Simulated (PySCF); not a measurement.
Zn(Me)(SiH3) (CH6SiZn), SMILES [CH3][Zn][SiH3].

Coordinates come from a B3LYP-D3(BJ)/def2-SVP optimisation.

Calculation: PySCF with IEF-PCM-PBE0/def2-SVP.

The values are the electrostatic part of the solvation free energy, E(continuum) − E(gas) at the gas-phase geometry, in a cavity of scaled van der Waals radii (PySCF's table); cavitation and dispersion terms are not included. A continuum can't describe solvent molecules that bind to the metal. In vacuum the orbital gap is 7.03 eV. The dipole moment in vacuum is 0.96 D.

```tsv
solvent	ε	ΔG(elec) (kcal/mol)	dipole (D)	gap (eV)
water	78.36	-8.0	1.42	7.27
toluene	2.37	-3.4	1.16	7.14
chlorobenzene	5.70	-5.8	1.29	7.21
```
